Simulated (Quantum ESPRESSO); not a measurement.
Quantum ESPRESSO 7.5, DFT, PBE, plane waves, SSSP 1.1.2 efficiency PBE: bcc Fe with 1 Cu on Fe sites, atoms displaced (Fe7Cu), unrelaxed at the host's lattice constant, 8 atoms, spin-polarised from a ferromagnetic start (nspin = 2, starting_magnetization 0.3 on Fe). Basis and mesh were picked for this test and aren't claimed converged.

```yaml
cell: 4.96, 4.96, 4.96 Å; 109.5, 109.5, 109.5°
distance_to_the_nearest_atom: 2.42 to 2.46 Å
task: scf
k mesh: 3×3×3
ecutwfc: 45 Ry
ecutrho: 360 Ry
occupations: smearing
smearing: mv
degauss: 0.02 Ry
conv_thr: 8e-09 Ry
tprnfor: true
tstress: false
k-point pools (-nk): 8
diagonalization: david (default)
k-points computed (for each spin): 14
bands: 79
electrons: 131
G-vectors of the density: 73093
FFT grid: 60×60×60
```

Settings of this run: mixing_mode = local-TF, mixing_beta = 0.1, mixing_ndim = 8; 8 ranks.

```
SCF iteration  band solver's avg # of iterations (first pass)  estimated scf accuracy (Ry)
-------------  ----------------------------------------------  ---------------------------
1                                                         2.0                   3.87979947
2                                                         1.6                   2.98123316
3                                                         2.0                   0.70620486
4                                                         2.0                   1.45195637
5                                                         1.2                   1.94788101
6                                                         1.0                   1.64269170
7                                                         1.0                   0.44639754
8                                                         2.0                   0.01373142
9                                                         2.2                   0.00981781
10                                                        2.0                   0.03861536
11                                                        1.8                   0.02153462
12                                                        2.0                   0.04958359
13                                                        1.0                   0.03461665
14                                                        1.2                   0.01897876
…                                                           …                            …
28                                                        1.7                   0.00000305
29                                                        3.0                   0.00000089
30                                                        3.6                   0.00000019
31                                                        4.9                   0.00000015
32                                                        2.2                   0.00000012
33                                                        1.5                   0.00000007
34                                                        2.5                   0.00000003
35                                                        2.3                   0.00000003
…                                                           …                            …
47                                                        1.5                   0.00000003
48                                                        1.0                   0.00000003
49                                                        1.0                   0.00000003
50                                                        1.0                   0.00000003
51                                                        1.3                   0.00000002
52                                                        1.0                   0.00000004
53                                                        2.0                   0.00000002
54                                                        2.0                      6.7E-09
```

It converged after 54 SCF iterations.

### Question
Which change of one setting makes this cycle converge in far fewer steps?

### Answer
One answer among several that fit: mixing_beta = 0.7 (16 SCF iterations) or mixing_beta = 0.4 (18 SCF iterations), all else kept. The other changes of this size gave: mixing_mode = TF (33); mixing_mode = plain (35); mixing_beta = 0.2 (37). The first change moves the result by: energy under 0.001 meV/atom, forces (largest component) 0.31 meV/Å, absolute magnetization equal as printed. Counts are of single runs.
